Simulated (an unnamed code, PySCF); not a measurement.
Dissociation curve of NaH, singlet.

- UHF/def2-TZVP (unnamed code)
- RHF/def2-TZVP (unnamed code)
- UKS-PBE0 = unnamed code with unrestricted PBE0/def2-TZVP
- RKS-PBE0 = restricted PBE0/def2-TZVP in the unnamed code
- UKS-PBE = unrestricted PBE/def2-TZVP (unnamed code)
- RKS-PBE = restricted PBE/def2-TZVP in the unnamed code
- UKS-B3LYP/6-31G* = unrestricted B3LYP/6-31G*, spherical d in PySCF
- RKS-B3LYP/6-31G* = restricted B3LYP/6-31G*, spherical d run with PySCF
- UKS-LDA (SVWN5)/6-31G* = unrestricted LDA (SVWN5)/6-31G*, spherical d (PySCF)
- RKS-LDA (SVWN5)/6-31G* = restricted LDA (SVWN5)/6-31G*, spherical d run with PySCF
- UKS-B3LYP/6-311+G** = unrestricted B3LYP/6-311+G**, spherical d in PySCF
- RKS-B3LYP/6-311+G** = restricted B3LYP/6-311+G**, spherical d (PySCF)

Scanned distances (Å): 1.42, 1.52, 1.61, 1.68, 1.76, 1.84, 1.89, 1.95, 2.03, 2.07, 2.22, 2.39, 2.57, 2.85, 3.13, 3.41, 3.72, 4.22, 4.69, 5.17, 5.69, 6.56, 7.61.

Task: Where does the unrestricted solution first break spin symmetry (<S²> of 0.01 or more)?

Result: UHF: between 2.22 and 2.39 Å; UKS-PBE0: between 2.57 and 2.85 Å; UKS-PBE: between 2.85 and 3.13 Å; UKS-B3LYP/6-31G*: between 2.57 and 2.85 Å; UKS-LDA (SVWN5)/6-31G*: between 2.85 and 3.13 Å; UKS-B3LYP/6-311+G**: between 2.57 and 2.85 Å.

| R / Å | <S²> UHF | E(RHF) − E(UHF) / kcal/mol | <S²> UKS-PBE0 | E(RKS-PBE0) − E(UKS-PBE0) / kcal/mol | <S²> UKS-PBE | E(RKS-PBE) − E(UKS-PBE) / kcal/mol | <S²> UKS-B3LYP/6-31G* | E(RKS-B3LYP/6-31G*) − E(UKS-B3LYP/6-31G*) / kcal/mol | <S²> UKS-LDA (SVWN5)/6-31G* | E(RKS-LDA (SVWN5)/6-31G*) − E(UKS-LDA (SVWN5)/6-31G*) / kcal/mol | <S²> UKS-B3LYP/6-311+G** | E(RKS-B3LYP/6-311+G**) − E(UKS-B3LYP/6-311+G**) / kcal/mol |
|---|---|---|---|---|---|---|---|---|---|---|---|---|
| 1.42 | 0.00 | 0.0 | 0.00 | 0.0 | 0.00 | 0.0 | 0.00 | 0.0 | 0.00 | 0.0 | 0.00 | 0.0 |
| 1.52 | 0.00 | 0.0 | 0.00 | 0.0 | 0.00 | 0.0 | 0.00 | 0.0 | 0.00 | 0.0 | 0.00 | 0.0 |
| 1.61 | 0.00 | 0.0 | 0.00 | 0.0 | 0.00 | 0.0 | 0.00 | 0.0 | 0.00 | 0.0 | 0.00 | 0.0 |
| 1.68 | 0.00 | 0.0 | 0.00 | 0.0 | 0.00 | 0.0 | 0.00 | 0.0 | 0.00 | 0.0 | 0.00 | 0.0 |
| 1.76 | 0.00 | 0.0 | 0.00 | 0.0 | 0.00 | 0.0 | 0.00 | 0.0 | 0.00 | 0.0 | 0.00 | 0.0 |
| 1.84 | 0.00 | 0.0 | 0.00 | 0.0 | 0.00 | 0.0 | 0.00 | 0.0 | 0.00 | 0.0 | 0.00 | 0.0 |
| 1.89 | 0.00 | 0.0 | 0.00 | 0.0 | 0.00 | 0.0 | 0.00 | 0.0 | 0.00 | 0.0 | 0.00 | 0.0 |
| 1.95 | 0.00 | 0.0 | 0.00 | 0.0 | 0.00 | 0.0 | 0.00 | 0.0 | 0.00 | 0.0 | 0.00 | 0.0 |
| 2.03 | 0.00 | 0.0 | 0.00 | 0.0 | 0.00 | 0.0 | 0.00 | 0.0 | 0.00 | 0.0 | 0.00 | 0.0 |
| 2.07 | 0.00 | 0.0 | 0.00 | 0.0 | 0.00 | 0.0 | 0.00 | 0.0 | 0.00 | 0.0 | 0.00 | 0.0 |
| 2.22 | 0.00 | 0.0 | 0.00 | 0.0 | 0.00 | 0.0 | 0.00 | 0.0 | 0.00 | 0.0 | 0.00 | 0.0 |
| 2.39 | 0.16 | 0.2 | 0.00 | 0.0 | 0.00 | 0.0 | 0.00 | 0.0 | 0.00 | 0.0 | 0.00 | 0.0 |
| 2.57 | 0.44 | 1.7 | 0.00 | 0.0 | 0.00 | 0.0 | 0.00 | 0.0 | 0.00 | 0.0 | 0.00 | 0.0 |
| 2.85 | 0.69 | 6.3 | 0.12 | 0.1 | 0.00 | 0.0 | 0.12 | 0.1 | 0.00 | 0.0 | 0.09 | 0.1 |
| 3.13 | 0.83 | 12.4 | 0.36 | 1.4 | 0.22 | 0.4 | 0.35 | 1.4 | 0.18 | 0.3 | 0.32 | 1.1 |
| 3.41 | 0.90 | 19.0 | 0.54 | 3.6 | 0.40 | 1.5 | 0.52 | 3.5 | 0.38 | 1.4 | 0.48 | 2.9 |
| 3.72 | 0.95 | 26.2 | 0.68 | 6.7 | 0.55 | 3.3 | 0.65 | 6.3 | 0.55 | 3.2 | 0.60 | 5.3 |
| 4.22 | 0.98 | 36.8 | 0.85 | 11.9 | 0.71 | 6.3 | 0.79 | 11.1 | 0.72 | 6.5 | 0.74 | 9.2 |
| 4.69 | 0.99 | 45.5 | 0.97 | 16.8 | 0.81 | 9.0 | 0.87 | 15.2 | 0.81 | 9.4 | 0.82 | 12.4 |
| 5.17 | 1.00 | 53.0 | 1.00 | 21.2 | 0.89 | 11.3 | 0.93 | 18.9 | 0.87 | 11.9 | 0.87 | 15.2 |
| 5.69 | 1.00 | 59.6 | 1.00 | 24.8 | 1.00 | 13.8 | 0.99 | 22.2 | 0.91 | 14.1 | 0.91 | 17.5 |
| 6.56 | 1.00 | 68.0 | 1.00 | 28.9 | 1.00 | 16.4 | 1.00 | 26.1 | 0.96 | 16.4 | 1.00 | 20.4 |
| 7.61 | 1.00 | 74.6 | 1.00 | 31.6 | 1.00 | 17.9 | 1.00 | 28.5 | 1.00 | 17.9 | 1.00 | 22.8 |
